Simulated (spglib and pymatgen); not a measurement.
Film: CeIn2Pd, Cmcm (No. 63), a = 4.6735 Å, b = 10.6387 Å, c = 7.5378 Å, α = β = γ = 90.00°.

Substrate: AlN, P6₃mc (No. 186), a = b = 3.1286 Å, c = 5.0170 Å, α = β = 90.00°, γ = 120.00°; face (001).

### Question
How well do low-index faces of CeIn2Pd match AlN (001)? Give a small common cell within about 3 % in length and 1 % in angle.

### Answer
This is not unique; one that fits is lattice matching after Zur and McGill, cells up to 250 Å², about 3 % in length and 1 % in angle, strain as put on the film; geometry alone, chemistry at the interface ignored.

| film face | film meshes | substrate meshes | area (Å²) | side 1 (Å) | side 2 (Å) | angle (°) | strain 1 (%) | strain 2 (%) |
|---|---|---|---|---|---|---|---|---|
| (100) | none | – | – | – | – | – | – | – |
| (010) | none | – | – | – | – | – | – | – |
| (001) | 4 | 12 | 101.7 | 9.39 | 10.84 | 90.0 | +0.4 | +1.9 |
| (110) | 4 | 21 | 178.0 | 9.39 | 19.54 | 76.1 | -1.4 | +2.9 |

AlN: Coordinates from mp-661 of the Materials Project (computed, not measured).

Coordinates from mp-21460 of the Materials Project (computed, not measured). Analysis: spglib and pymatgen, 0.01 Å.
